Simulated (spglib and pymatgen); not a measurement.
**RbGeBr3 structure problem**

```cif
data_Br12Ge4Rb4
_chemical_formula_sum 'Rb4 Ge4 Br12'
_space_group_name_H-M_alt 'Pna21'
_space_group_IT_number 33
_space_group_name_Hall 'P 2c -2n'
_cell_length_a 8.26689
_cell_length_b 7.62829
_cell_length_c 11.30344
_cell_angle_alpha 90.000
_cell_angle_beta 90.000
_cell_angle_gamma 90.000
loop_
_atom_site_label
_atom_site_type_symbol
_atom_site_symmetry_multiplicity
_atom_site_Wyckoff_symbol
_atom_site_fract_x
_atom_site_fract_y
_atom_site_fract_z
_atom_site_occupancy
Rb1 Rb 4 a 0.08636 0.46652 0.24969 1
Ge1 Ge 4 a 0.03405 0.98246 0.02050 1
Br1 Br 4 a 0.28822 0.17060 0.03939 1
Br2 Br 4 a 0.31780 0.20284 0.46640 1
Br3 Br 4 a 0.00602 0.92038 0.23923 1
```

Question: With the formal charges Rb +1, Ge +2, Br -1, give the electrostatic site potentials and the Ewald energy per formula unit.

Answer: Ewald energy -31.82 eV per RbGeBr3 (-3070 kJ/mol). Potentials: Rb (4a) -7.20 V, Ge (4a) -15.54 V, Br (4a at 0.288, 0.171, 0.039) 8.37 V, Br (4a at 0.318, 0.203, 0.466) 8.49 V, Br (4a at 0.006, 0.920, 0.239) 8.50 V (zero of potential: the cell average). This is the point-charge term alone, without repulsion, polarisation or covalency.

The structure is the DFT-relaxed one (GGA, GGA+U or r2SCAN) of Materials Project entry mp-28558. Worked out with spglib and pymatgen to 0.01 Å.
